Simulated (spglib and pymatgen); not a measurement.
Simulated powder pattern, Cu Kα, λ = 1.54184 Å (kinematic, ideal powder, no thermal factors, no anomalous dispersion; the 14 strongest lines at most, above 1 %, up to 2θ = 90°):

```tsv
2θ (°)	I/Imax (%)
25.65	11
26.13	7.2
29.17	100
36.94	41
38.90	10
46.10	34
47.46	17
53.50	9.0
55.49	17
59.76	8.9
60.48	9.9
61.86	15
74.93	14
79.28	9.2
```

Question: Which structure gives this pattern?
A) Sm2BiO2, I4/mmm (No. 139), a = b = 3.9529 Å, c = 13.7742 Å, α = β = γ = 90.00°
B) Sm2SeO2, P-3m1 (No. 164), a = b = 3.9380 Å, c = 6.9459 Å, α = β = 90.00°, γ = 120.00°
C) Sm2SO2, P-3m1 (No. 164), a = b = 3.9031 Å, c = 6.7336 Å, α = β = 90.00°, γ = 120.00°
D) Sm4Se3O4, Amm2 (No. 38), a = 8.3919 Å, b = 3.9517 Å, c = 12.7517 Å, α = β = γ = 90.00°

Answer: B, Sm2SeO2, P-3m1 (No. 164), a = b = 3.9380 Å, c = 6.9459 Å, α = β = 90.00°, γ = 120.00°

Other candidates: Sm4Se3O4, DFT-relaxed, Materials Project mp-550117; Sm2SO2, DFT-relaxed, Materials Project mp-5598; Sm2BiO2, DFT-relaxed, Materials Project mp-1068843.

Coordinates from mp-13972 of the Materials Project (computed, not measured). Worked out with spglib and pymatgen to 0.01 Å.
